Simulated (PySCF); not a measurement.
Gas-phase reaction: GeO₂ + SO₂ → GeS + 2 O₂

Method: PySCF energies plus ideal-gas RRHO corrections (1 bar). † marks an energy on the PBE0/def2-TZVP geometry and frequencies; other levels use their own. MP2 freezes the core. 6-31G* has spherical d functions here. Open shells (unrestricted): O₂ (multiplicity 3); the rest are closed-shell singlets. B3LYP is the form with VWN-RPA correlation. Ge: all electrons, no relativistic terms. GeO₂: computed as isolated molecules; such fragments, hydroxides, amides, oligomers or adducts are transient or little studied in the gas. MP2 isn't extrapolated to the basis-set limit.

LDA/def2-TZVP† gives ΔH°(298 K) = 524 kJ.

Task: What do ωB97M-V/def2-TZVP†, B3LYP/6-31G*, MP2/def2-TZVPP† give?

Result: ωB97M-V/def2-TZVP†: 433 kJ; B3LYP/6-31G*: 268 kJ; MP2/def2-TZVPP†: 557 kJ. For scale, ΔH°(298 K) is 524 kJ at this level, 433 kJ at ωB97M-V/def2-TZVP†, and runs from 53 to 1023 kJ over the 20 levels computed.
